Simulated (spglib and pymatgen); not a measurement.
## NiIr₃: a form to analyse

```yaml
crystal:
  lattice:
    - [-1.88095, 1.88095, 3.80138]
    - [1.88095, -1.88095, 3.80138]
    - [1.88095, 1.88095, -3.80138]
  atoms:
    - { symbol: Ni, position: [0.00000, 0.00000, 0.00000] }
    - { symbol: Ir, position: [0.75000, 0.25000, 0.50000] }
    - { symbol: Ir, position: [0.25000, 0.75000, 0.50000] }
    - { symbol: Ir, position: [0.50000, 0.50000, 0.00000] }
```

**Question.** Give the reciprocal lattice vectors (with 2π) and the volume of the Brillouin zone.

**Answer.** rows in 1/Å:
```
0.0000  1.6702  0.8264
1.6702  0.0000  0.8264
1.6702  1.6702  0.0000
```

Zone volume 4.611 Å⁻³.

**Question.** Reduce the Γ-centred 8×8×8 Monkhorst–Pack mesh by symmetry and time reversal: how many points are left?

**Answer.** 59 of 512.

The structure is the DFT-relaxed one (GGA, GGA+U or r2SCAN) of Materials Project entry mp-1186350. (spglib and pymatgen; tolerance 0.01 Å.)
